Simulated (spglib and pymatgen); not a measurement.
A powder of NdCoSi$_{3}$ is tetragonal.

Simulated powder pattern, Cu Kα, λ = 1.54184 Å (kinematic, ideal powder, no thermal factors, no anomalous dispersion; the 18 strongest lines at most, above 1 %, up to 2θ = 90°):

```csv
2θ (°),I/Imax (%)
18.53,19
23.53,58
30.73,57
35.60,100
36.12,90
37.57,13
44.01,56
49.29,7.3
50.50,16
52.72,23
57.83,47
59.22,14
63.99,18
66.87,19
71.04,18
72.66,9.0
75.43,11
75.74,20
```

Task: What lattice and cell parameters give these lines?

Result: Centring I, a = b = 4.115 Å, c = 9.575 Å, α = β = γ = 90.00°. Lines: 18.53° (002), 23.53° (101), 30.73° (110), 35.60° (103), 36.12° (112), 37.57° (004), 44.01° (200), 49.29° (114), 50.50° (211), 52.72° (105), 57.83° (213), 59.22° (204), 63.99° (220), 66.87° (116), 71.04° (215), 72.66° (310), 75.43° (303), 75.74° (312). The structure behind the pattern has space group I4mm (No. 107); the lines alone need not fix it.

Coordinates from mp-1069204 of the Materials Project (computed, not measured). Analysis: spglib and pymatgen, 0.01 Å.
